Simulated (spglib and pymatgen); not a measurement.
## Gd4Si2Ni2Bi: one structure

Input:

```
CELL_PARAMETERS angstrom
     11.33647     0.00000     0.00000
      0.00000     4.21545     0.00000
      0.00000     0.00000    16.84167
ATOMIC_POSITIONS crystal
  Gd 0.69690 0.25000 0.31170
  Gd 0.30310 0.75000 0.68830
  Gd 0.80310 0.75000 0.81170
  Gd 0.19690 0.25000 0.18830
  Gd 0.54670 0.25000 0.10300
  Gd 0.45330 0.75000 0.89700
  Gd 0.95330 0.75000 0.60300
  Gd 0.04670 0.25000 0.39700
  Gd 0.55870 0.25000 0.72240
  Gd 0.44130 0.75000 0.27760
  Gd 0.94130 0.75000 0.22240
  Gd 0.05870 0.25000 0.77760
  Gd 0.68570 0.25000 0.53120
  Gd 0.31430 0.75000 0.46880
  Gd 0.81430 0.75000 0.03120
  Gd 0.18570 0.25000 0.96880
  Si 0.81660 0.25000 0.68580
  Si 0.18340 0.75000 0.31420
  Si 0.68340 0.75000 0.18580
  Si 0.31660 0.25000 0.81420
  Si 0.97920 0.25000 0.09180
  Si 0.02080 0.75000 0.90820
  Si 0.52080 0.75000 0.59180
  Si 0.47920 0.25000 0.40820
  Ni 0.93740 0.25000 0.93990
  Ni 0.06260 0.75000 0.06010
  Ni 0.56260 0.75000 0.43990
  Ni 0.43740 0.25000 0.56010
  Ni 0.78880 0.25000 0.15360
  Ni 0.21120 0.75000 0.84640
  Ni 0.71120 0.75000 0.65360
  Ni 0.28880 0.25000 0.34640
  Bi 0.66330 0.25000 0.92200
  Bi 0.33670 0.75000 0.07800
  Bi 0.83670 0.75000 0.42200
  Bi 0.16330 0.25000 0.57800
```

Determine the space group and list the independent atoms.

Orthorhombic, point group mmm, Pearson symbol oP36; the primitive cell holds 36 atoms. Sites, in one of the equivalent choices of origin:

Space group Pnma (No. 62); a = 11.3365 Å, b = 4.2154 Å, c = 16.8417 Å, α = β = γ = 90.00°

| atom | site | symmetry | x | y | z |
|---|---|---|---|---|---|
| Gd | 4c | .m. | 0.1969 | 0.2500 | 0.1883 |
| Gd | 4c | .m. | 0.0467 | 0.2500 | 0.3970 |
| Gd | 4c | .m. | 0.0587 | 0.2500 | 0.7776 |
| Gd | 4c | .m. | 0.1857 | 0.2500 | 0.9688 |
| Si | 4c | .m. | 0.1834 | 0.7500 | 0.3142 |
| Si | 4c | .m. | 0.4792 | 0.2500 | 0.4082 |
| Ni | 4c | .m. | 0.0626 | 0.7500 | 0.0601 |
| Ni | 4c | .m. | 0.2888 | 0.2500 | 0.3464 |
| Bi | 4c | .m. | 0.1633 | 0.2500 | 0.5780 |

The structure is the DFT-relaxed one (GGA, GGA+U or r2SCAN) of Materials Project entry mp-1213412. (spglib and pymatgen; tolerance 0.01 Å.)
